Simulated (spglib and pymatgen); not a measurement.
CuH₆(SeO₄)₂: a form to analyse

An unreduced description of a crystal follows.

```xyz
34
Lattice="-5.7622 2.7140 0.6813 3.0908 -7.6479 -3.6200 1.8078 0.6021 10.9969" Properties=species:S:1:pos:R:3 pbc="T T T"
Cu    -2.2025     0.2998     8.8005
Cu    -3.1064    -0.0013     3.3021
H      2.8864    -6.8851    -0.2608
H     -0.1845    -0.7861     4.9452
H      0.2313    -4.0546     1.1708
H     -0.8574    -1.8117     7.1450
H     -2.2553    -3.2423    -1.8368
H      2.4089    -6.3098     1.1321
H     -0.2462    -3.4793     2.5637
H      3.6740    -5.3417     7.0279
H     -0.2661    -1.9304     0.9778
H      0.7741    -4.4207     6.2720
H     -0.8667    -4.4082     4.8211
H     -3.5476     2.4112    10.4561
O      0.9035    -3.8586    -1.3323
O      1.8714    -2.6472     7.0284
O     -2.5988    -1.9490     3.0941
O     -1.3677    -2.0060     7.9651
O     -1.3600    -4.0743     3.9895
O     -0.4778    -1.0765     0.4559
O     -3.6140     1.9465     3.5101
O      0.2759    -3.2633     1.7565
O     -3.0373     2.6055     9.6360
O     -1.3541     1.1421     7.2553
O      0.0272    -1.6400     5.4671
O     -0.7265     0.5468     4.1664
O     -1.7620    -3.5762    -1.0052
O     -2.5086     0.3783     1.4812
O     -0.5142     0.5329     9.8914
O      2.0580    -3.0948     4.4417
Se    -0.5250    -4.7869    -1.5631
Se    -2.2886    -0.9256     0.3825
Se     3.1652    -5.5775     3.8661
Se     1.8380    -1.7909     5.5404
```

**Question.** What is the symmetry of this crystal? Give space group, standard cell and sites.

**Answer.** Monoclinic, point group 2/m, Pearson symbol mP34; the primitive cell holds 34 atoms. Sites, in one of the equivalent choices of origin:

Space group P2₁/c (No. 14); a = 6.406 Å, b = 6.334 Å, c = 9.189 Å, α = 90.00°, β = 91.26°, γ = 90.00°

| atom | site | symmetry | x | y | z |
|---|---|---|---|---|---|
| Cu | 2a | -1 | 0.0000 | 0.0000 | 0.0000 |
| H | 4e | 1 | 0.5701 | 0.2184 | 0.1606 |
| H | 4e | 1 | 0.3582 | 0.7086 | 0.0689 |
| H | 4e | 1 | 0.7735 | 0.4324 | 0.0414 |
| Se | 4e | 1 | 0.2321 | 0.2731 | 0.2431 |
| O | 4e | 1 | 0.7172 | 0.2892 | 0.0257 |
| O | 4e | 1 | 0.0954 | 0.0469 | 0.2008 |
| O | 4e | 1 | 0.2013 | 0.2790 | 0.4282 |
| O | 4e | 1 | 0.4954 | 0.1657 | 0.2509 |

Structure: Materials Project mp-733650, relaxed with DFT. (spglib and pymatgen; tolerance 0.01 Å.)
